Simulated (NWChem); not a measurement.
System meant: CH₄MgN₂O

The following NWChem deck was run.

```
start job
memory heap 200 mb stack 900 mb global 1100 mb
geometry units angstroms noautosym nocenter noautoz
  Mg    -0.001062    -0.690074     0.008204
  O     -0.001153    -2.480733     0.107148
  H     -0.003248    -3.306723    -0.368425
  C     -0.000017     1.733447     0.002711
  N     -0.000176     1.040577    -1.121364
  N     -0.000031     1.041378     1.126459
  H      0.000110     2.839556     0.002302
  H     -0.000420     1.572608    -1.981380
  H     -0.000182     1.570984     1.987877
end
basis spherical
  * library 6-31g*
end
dft
  xc m06-l
  iterations 150
end
property
  shielding
end
task dft property
```

End of the output:

```
 Vector   25  Occ=0.000000D+00  E= 6.179692D-02
              MO Center= -2.8D-04, -4.1D-01,  5.4D-01, r^2= 9.4D+00
   Bfn.  Coefficient  Atom+Function         Bfn.  Coefficient  Atom+Function
  ----- ------------  ---------------      ----- ------------  ---------------
    13      0.987998  1 Mg pz                12      0.560320  1 Mg py
    68     -0.546040  6 N  s                 40     -0.353611  4 C  s
    10      0.299775  1 Mg s                 82      0.298120  9 H  s
    71     -0.218074  6 N  pz                54      0.177509  5 N  s
    64     -0.133152  6 N  s                 23     -0.130844  2 O  pz

 center of mass
 --------------
 x =  -0.00114229 y =  -0.08047802 z =   0.03715767

 moments of inertia (a.u.)
 ------------------
         870.770804386558          -0.242760377613          -0.009884814639
          -0.242760377613         155.718913562330          10.471278960828
          -0.009884814639          10.471278960828         715.052097392182

     Multipole analysis of the density
     ---------------------------------

     L   x y z        total         alpha         beta         nuclear
     -   - - -        -----         -----         ----         -------
     0   0 0 0     -0.000000    -22.000000    -22.000000     44.000000

     1   1 0 0     -0.002110      0.024701      0.024701     -0.051512
     1   0 1 0      1.107650      1.003542      1.003542     -0.899434
     1   0 0 1     -0.353132     -0.788778     -0.788778      1.224423

     2   2 0 0    -24.283105    -12.141615    -12.141615      0.000126
     2   1 1 0      0.007568     -0.067812     -0.067812      0.143192
     2   1 0 1      0.002754     -0.001678     -0.001678      0.006111
     2   0 2 0    -22.517423   -211.390456   -211.390456    400.263488
     2   0 1 1      2.535652      2.858649      2.858649     -3.181645
     2   0 0 2    -21.804964    -56.952304    -56.952304     92.099645

          -----------------------------------------
          Chemical Shielding Tensors (GIAO, in ppm)
          -----------------------------------------

 ------------------------------------------------------------------------
  xm06: d2 not coded                    0
 ------------------------------------------------------------------------
 ------------------------------------------------------------------------
  current input line :
    24: task dft property
 ------------------------------------------------------------------------
 ------------------------------------------------------------------------
 This error has not yet been assigned to a category
 ------------------------------------------------------------------------
 For more information see the NWChem manual at https://nwchemgit.github.io

0: xm06: d2 not coded:Received an Error in Communication
```

Question: Can this run be used? If not, why, and what is the fix?

Answer: The program stopped with an error. Cause: this functional's second derivatives, which shieldings need, aren't coded here; the fix takes a hybrid GGA instead. This input runs:
```
start job
memory heap 200 mb stack 900 mb global 1100 mb
geometry units angstroms noautosym nocenter noautoz
  Mg    -0.001062    -0.690074     0.008204
  O     -0.001153    -2.480733     0.107148
  H     -0.003248    -3.306723    -0.368425
  C     -0.000017     1.733447     0.002711
  N     -0.000176     1.040577    -1.121364
  N     -0.000031     1.041378     1.126459
  H      0.000110     2.839556     0.002302
  H     -0.000420     1.572608    -1.981380
  H     -0.000182     1.570984     1.987877
end
basis spherical
  * library 6-31g*
end
dft
  xc pbe0
  iterations 150
end
property
  shielding
end
task dft property
```
It converges to -425.02161 Ha (PBE0/6-31G* (spherical d), GIAO).
